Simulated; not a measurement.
An input for the program (Bi2Se3 (Paraguanajuatite)):

```yaml
crystal:
  lattice:
    - [2.0715, 1.1959810826, 9.5453333333]
    - [-2.0715, 1.1959810826, 9.5453333333]
    - [0.0, -2.3919621653, 9.5453333333]
  atoms:
    - { symbol: Bi, position: [0.4008, 0.4008, 0.4008] }
    - { symbol: Bi, position: [0.5992, 0.5992, 0.5992] }
    - { symbol: Se, position: [0.0, 0.0, 0.0] }
    - { symbol: Se, position: [0.2117, 0.2117, 0.2117] }
    - { symbol: Se, position: [0.7883, 0.7883, 0.7883] }
kpoints:
  mp_grid: { grid: [6, 6, 6] }
hamiltonian:
  xc: pbe
  pseudopotentials: { kind: paw, paw: { folder: soft_1 } }
scf:
  occupations: { method: fixed }
gw:
  n_empty_bands: 423
  ecut_chi: 150
  qp_bands: [v1, c1]
  screening: { model: contour_deformation }
  bse:
    transition_bands: [v3, c4]
    qp_source: gw
    spin: both
    broadening: 0.15
    e_max: 4
    de: 0.05
    n_excitons: 12
```

```sh
dft run input.yaml --threads 2 --pin off --max-ram 92160MiB --backend cuda --events-out ev --progress --plain --runs-dir out --devices 1 --max-vram 13GiB
```

**Question.** How long will it take on 1 × NVIDIA H100 80GB HBM3 (shared by 6 runs) with 2 threads of AMD EPYC 7R13 (Zen 3), shared host, and how much memory?

It took 11 min; on shared hardware allow 5.5 min to 22 min. Peak host memory was 4.4 GiB. The sizes that set the cost: 2743 plane waves a state, 32 irreducible k points, 462 bands summed, 577 plane waves in the screening, 2592 rows in the electron-hole matrix and 10 SCF cycles.

The kernel grows as the square of the matrix size, and full diagonalisation as its cube.

[Paths, hosts, dates, memory and timing lines, banners, echoed tables and standing remarks are left out of the program output.]

[Logs are printed without paths, hosts, clocks, repeated set-up lines and the standing remarks that a program may print on its own settings, such as how far it seeks lower states.]

[Runs of the session that timed out or met a known fault of the program may be left out.]

[Cells called generated may have been cut or substituted from an entry of the Crystallography Open Database or the Materials Project.]

[Hosts, paths, dates, database ids (printed as entryN), source tags and the programs' standing remarks are cut or masked in the printed files.]
